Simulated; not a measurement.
Consider the surface energy of the TiN(111) slab, the mean of its two faces, with the listed reservoirs for the atoms in excess. Reaction: Ti (hcp) + 4 TiN (rock salt) → cell A.

Cell A: a slab of TiN (rock salt, Fm-3m) cut along (111), 9 atoms, hexagonal cell of 3.00 Å (7.8 Å²), symmetry P-3m1, 9.6 Å thick under 16 Å of vacuum, in-plane vectors held at the crystal's; planes from bottom to top: Ti | N | Ti | N | Ti | N | Ti | N | Ti; all atoms within 0.5 Å of the crystal's sites, so no reconstruction; partly filled levels (a metallic host or states in the gap) with PBE; spin state with PBE: parallel moments, net moment 1.0 μB a cell, k-point mesh 11×11×1.
```
CELL_PARAMETERS angstrom
      3.00310     0.00000     0.00000
     -1.50155     2.60076     0.00000
      0.00000     0.00000    25.80810
ATOMIC_POSITIONS crystal
  Ti 0.00013 0.00688 0.31453
  N  0.66694 0.34042 0.35647
  Ti 0.33369 0.67381 0.40487
  N  0.00039 0.00718 0.45331
  Ti 0.66721 0.34061 0.50047
  N  0.33387 0.67412 0.54762
  Ti 0.00057 0.00751 0.59606
  N  0.66727 0.34093 0.64446
  Ti 0.33405 0.67445 0.68640
```

Reference: Ti (hcp, P6₃/mmc), 2 atoms in the cell; spin state with PBE: run without spin, k-point mesh 24×24×14 on the run's own vectors. Conventional cell: a = b = 2.9399 Å, c = 4.6538 Å, α = β = 90.00°, γ = 120.00°.

Reference: TiN (rock salt, Fm-3m), 2 atoms in the cell, a perfect crystal on lattice vectors that match the other cells'; metallic (partly filled levels) with PBE; spin state with PBE: run without spin, k-point mesh 11×11×12 on the run's own vectors.

Computed with an electronic-structure code (plane waves, PAW), the program's default PAW set, cutoff 420 eV, 500 eV for r2SCAN. The structures are at rest with PBE, within the held lattices; other levels are single points on them. Neutral cells; Fermi-Dirac smearing of at most 0.10 eV in the solids, energies taken to zero width. The lattices are those relaxed with PBE, so at other levels the solids can be strained, which adds to the spread. A dispersion term (D3(BJ), or D4 for r2SCAN) was computed beside these levels and is taken off wherever the name lacks it. Nuclei at rest; no vibrational terms. The structures are the rest points that the relaxations reached, not proven lowest. No search over spin orders was made beyond those shown. No correction for cell size. The state moves with the level: A has a net moment of 1.5 μB with r2SCAN and 1.0 μB with PBE.

Q: What value does r2SCAN give?

A: 1.87 J/m², for Ti (hcp) + 4 TiN (rock salt) → cell A.

Q: List the value at the remaining levels and say how far they part.

A: 
```csv
Method,value (J/m²),less r2SCAN
PBE,1.71,-0.16
```

The levels span 0.16 J/m², from PBE (1.71) to r2SCAN (1.87).

The program is a first-principles code.
